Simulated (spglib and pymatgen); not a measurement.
Simulated powder pattern, Cu Kα1, λ = 1.54056 Å (kinematic, ideal powder, no thermal factors, no anomalous dispersion; the 14 strongest lines at most, above 1 %, up to 2θ = 90°):

```
2θ (°)  I/Imax (%)
------  ----------
20.79           57
34.13          100
34.30           68
40.23           56
40.38           91
40.45           71
42.31           18
61.32           37
65.28           14
65.44           26
65.54           21
71.88           23
72.28           23
82.41           16
```

Task: Pick the candidate that matches the pattern.
(A) Er2Fe14Si3, P6₃/mmc (No. 194), a = b = 8.3055 Å, c = 8.1800 Å, α = β = 90.00°, γ = 120.00°
(B) Y2AlFe3, R-3m, hexagonal axes (No. 166), a = b = 5.2907 Å, c = 13.0981 Å, α = β = 90.00°, γ = 120.00°
(C) Zr2AlFe3, R-3m, hexagonal axes (No. 166), a = b = 5.0306 Å, c = 12.5868 Å, α = β = 90.00°, γ = 120.00°
(D) Er2AlFe3, R-3m, hexagonal axes (No. 166), a = b = 5.2245 Å, c = 12.8889 Å, α = β = 90.00°, γ = 120.00°

Result: D, Er2AlFe3, R-3m, hexagonal axes (No. 166), a = b = 5.2245 Å, c = 12.8889 Å, α = β = 90.00°, γ = 120.00°

Other candidates: Zr2AlFe3, DFT-relaxed, Materials Project mp-1215552; Y2AlFe3, DFT-relaxed, Materials Project mp-1216110; Er2Fe14Si3, DFT-relaxed, Materials Project mp-1204517.

Structure: Materials Project mp-1225058, relaxed with DFT. By spglib and pymatgen, symprec 0.01 Å.
